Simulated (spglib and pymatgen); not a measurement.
# Dy₃BWO₉ in P6₃

Space group P6₃ (No. 173); a = b = 8.5758 Å, c = 5.3975 Å, α = β = 90.00°, γ = 120.00°

```json
[
 {"atom": "Dy", "site": "6c", "symmetry": "1", "x": "0.3559", "y": "0.0784", "z": "0.1990"},
 {"atom": "B", "site": "2a", "symmetry": "3..", "x": "0.0000", "y": "0.0000", "z": "0.3734"},
 {"atom": "W", "site": "2b", "symmetry": "3..", "x": "0.3333", "y": "0.6667", "z": "0.2417"},
 {"atom": "O", "site": "6c", "symmetry": "1", "x": "0.2023", "y": "0.4612", "z": "0.0326"},
 {"atom": "O", "site": "6c", "symmetry": "1", "x": "0.1225", "y": "0.1820", "z": "0.3645"},
 {"atom": "O", "site": "6c", "symmetry": "1", "x": "0.1299", "y": "0.5180", "z": "0.4728"}
]
```

Task: Describe the stacking of atomic layers parallel to (001) and the surface mesh of an ideal cut.

Result: Surface mesh 8.576 Å × 8.576 Å, angle 120.0°, area 63.69 Å². The stacking repeats (up to a lateral shift) every 5.397 Å. Layers (atoms within 0.1 Å grouped), per mesh:

```csv
layer,height (Å),atoms,gap to next (Å)
1,0.00,Dy3,0.23
2,0.23,W,0.67
3,0.91,O3 B,0.57
4,1.48,O3,0.32
5,1.80,O3,0.90
6,2.70,Dy3,0.23
7,2.93,W,0.67
8,3.60,O3 B,0.57
9,4.18,O3,0.32
10,4.50,O3,0.90
```

Structure: Materials Project mp-556997, relaxed with DFT. (spglib and pymatgen; tolerance 0.01 Å.)
